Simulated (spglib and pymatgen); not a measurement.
A powder of NdNiSnH$_{2}$ is hexagonal.

Simulated powder pattern, Cu Kα1, λ = 1.54056 Å (kinematic, ideal powder, no thermal factors, no anomalous dispersion; the 18 strongest lines at most, above 1 %, up to 2θ = 90°):

```tsv
2θ (°)	I/Imax (%)
20.89	1.4
23.35	4.5
25.62	6.2
31.53	100
39.63	2.3
41.03	48
42.52	14
49.00	1.1
49.07	1.4
52.65	23
60.57	29
68.84	20
70.95	9.4
74.75	7.8
85.37	5.8
89.01	5.1
```

Task: Assign Miller indices and find the cell.

Result: Centring P, a = b = 4.3956 Å, c = 8.4965 Å, α = β = 90.00°, γ = 120.00°. Lines: 20.89° (0002), 23.35° (1 0 -1 0), 25.62° (1 0 -1 1), 31.53° (1 0 -1 2), 39.63° (1 0 -1 3), 41.03° (1 1 -2 0), 42.52° (0004), 49.00° (2 0 -2 1), 49.07° (1 0 -1 4), 52.65° (2 0 -2 2), 60.57° (1 1 -2 4), 68.84° (2 1 -3 2), 70.95° (1 0 -1 6), 74.75° (3 0 -3 0), 85.37° (2 0 -2 6), 89.01° (2 2 -4 0). The structure behind the pattern has space group P6₃/mmc (No. 194); the lines alone need not fix it.

Coordinates from mp-510582 of the Materials Project (computed, not measured). By spglib and pymatgen, symprec 0.01 Å.
